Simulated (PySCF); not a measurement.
Gas-phase reaction: (CH3)2Si + C2H3 (vinyl) = CH3SiH3 + C3H3 (propargyl)

Method: PySCF energies (xtb for GFN2) plus ideal-gas RRHO corrections (1 bar). † marks an energy on the PBE0/def2-TZVP geometry and frequencies; other levels use their own. Open shells (unrestricted): C2H3 (vinyl) (multiplicity 2), C3H3 (propargyl) (multiplicity 2); the rest are closed-shell singlets. GFN2 has no spin-polarisation term. (CH3)2Si: computed as isolated molecules; such fragments, hydroxides, amides, oligomers or adducts are transient or little studied in the gas.

```tsv
level	ΔH°(298 K), kJ
GFN2-xTB	(withheld)
M06-2X/def2-TZVP†	(withheld)
PBE/def2-SVP	-122
PBE/def2-TZVP†	-120
PBE0/def2-QZVP†	-118
PBE0/def2-SVP†	(withheld)
r2SCAN/def2-TZVP†	-134
LDA/def2-TZVP†	(withheld)
ωB97M-V/def2-TZVP†	-115
ωB97X-V/def2-TZVP†	-125
```

Q: Fill in the missing entries.

A: 
- GFN2-xTB, ΔH°(298 K), kJ: -191
- M06-2X/def2-TZVP†, ΔH°(298 K), kJ: -109
- PBE0/def2-SVP†, ΔH°(298 K), kJ: -119
- LDA/def2-TZVP†, ΔH°(298 K), kJ: -120
